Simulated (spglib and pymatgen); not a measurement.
**Cs2SrV4O12 in P4/mmm**

Space group P4/mmm (No. 123); a = 8.070 Å, b = 8.070 Å, c = 5.708 Å, α = 90.00°, β = 90.00°, γ = 90.00°

```json
[
 {"atom": "Cs", "site": "2e", "symmetry": "mmm.", "x": "0.0000", "y": "0.5000", "z": "0.5000"},
 {"atom": "Sr", "site": "1d", "symmetry": "4/mmm", "x": "0.5000", "y": "0.5000", "z": "0.5000"},
 {"atom": "V", "site": "4j", "symmetry": "m.2m", "x": "0.2224", "y": "0.2224", "z": "0.0000"},
 {"atom": "O", "site": "8r", "symmetry": "..m", "x": "0.3061", "y": "0.3061", "z": "0.2416"},
 {"atom": "O", "site": "4l", "symmetry": "m2m.", "x": "0.0000", "y": "0.2620", "z": "0.0000"}
]
```

Question: List all atoms of the conventional cell.

Answer: 19 atoms, in fractional coordinates:

```
atom       x       y       z
----  ------  ------  ------
Cs    0.0000  0.5000  0.5000
Cs    0.5000  0.0000  0.5000
Sr    0.5000  0.5000  0.5000
V     0.2224  0.2224  0.0000
V     0.2224  0.7776  0.0000
V     0.7776  0.2224  0.0000
V     0.7776  0.7776  0.0000
O     0.3061  0.3061  0.2416
O     0.3061  0.3061  0.7584
O     0.3061  0.6939  0.2416
O     0.3061  0.6939  0.7584
O     0.6939  0.3061  0.2416
O     0.6939  0.3061  0.7584
O     0.6939  0.6939  0.2416
O     0.6939  0.6939  0.7584
O     0.0000  0.2620  0.0000
O     0.0000  0.7380  0.0000
O     0.2620  0.0000  0.0000
O     0.7380  0.0000  0.0000
```

Structure: Materials Project mp-18160, relaxed with DFT. Worked out with spglib and pymatgen to 0.01 Å.
